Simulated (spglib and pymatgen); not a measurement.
An unreduced description of a crystal follows.

```cif
data_Cl18Te2W2
_chemical_formula_sum 'Cl18 Te2 W2'
_space_group_name_H-M_alt 'P 1'
_space_group_IT_number 1
_cell_length_a 12.66545
_cell_length_b 14.58355
_cell_length_c 12.47937
_cell_angle_alpha 49.650
_cell_angle_beta 150.061
_cell_angle_gamma 107.400
loop_
_space_group_symop_operation_xyz
  'x, y, z'
loop_
_atom_site_label
_atom_site_type_symbol
_atom_site_fract_x
_atom_site_fract_y
_atom_site_fract_z
_atom_site_occupancy
Cl1 Cl 0.26838 0.19798 0.78881 1
Cl2 Cl 0.56578 0.11038 0.35641 1
Cl3 Cl 0.30148 0.95468 0.16441 1
Cl4 Cl 0.64278 0.65318 0.91901 1
Cl5 Cl 0.03238 0.71208 0.01911 1
Cl6 Cl 0.36108 0.05848 0.69281 1
Cl7 Cl 0.56998 0.51868 0.41751 1
Cl8 Cl 0.39718 0.47688 0.75281 1
Cl9 Cl 0.97308 0.97188 0.60061 1
Cl10 Cl 0.93698 0.55348 0.54061 1
Cl11 Cl 0.30178 0.31828 0.27431 1
Cl12 Cl 0.03268 0.07568 0.12901 1
Cl13 Cl 0.74678 0.78678 0.47681 1
Cl14 Cl 0.58738 0.24358 0.81661 1
Cl15 Cl 0.76418 0.51168 0.87591 1
Cl16 Cl 0.76838 0.91998 0.93701 1
Cl17 Cl 0.06578 0.83238 0.50461 1
Cl18 Cl 0.69138 0.37718 0.37441 1
Te1 Te 0.37068 0.68668 0.51121 1
Te2 Te 0.96348 0.34368 0.78221 1
W1 W 0.68278 0.07118 0.90141 1
W2 W 0.65138 0.95918 0.39201 1
```

Find the space group, the conventional cell and the occupied Wyckoff positions.

Triclinic, point group -1, Pearson symbol aP22; the primitive cell holds 22 atoms. Sites, in one of the equivalent choices of origin:

Space group P-1 (No. 2); a = 6.4975 Å, b = 9.3438 Å, c = 11.3886 Å, α = 73.27°, β = 74.01°, γ = 88.48°

```
atom  site  symmetry       x       y       z
----  ----  --------  ------  ------  ------
Te      2i         1  0.1249  0.6609  0.1676
W       2i         1  0.5717  0.2610  0.2950
Cl      2i         1  0.9261  0.3833  0.1772
Cl      2i         1  0.4378  0.5071  0.2960
Cl      2i         1  0.6487  0.2504  0.4780
Cl      2i         1  0.2373  0.1479  0.3954
Cl      2i         1  0.0936  0.3679  0.6286
Cl      2i         1  0.5061  0.3110  0.0938
Cl      2i         1  0.1137  0.2034  0.9346
Cl      2i         1  0.3082  0.8760  0.1623
Cl      2i         1  0.7159  0.0408  0.2764
```

Coordinates from mp-669325 of the Materials Project (computed, not measured). Analysis: spglib and pymatgen, 0.01 Å.
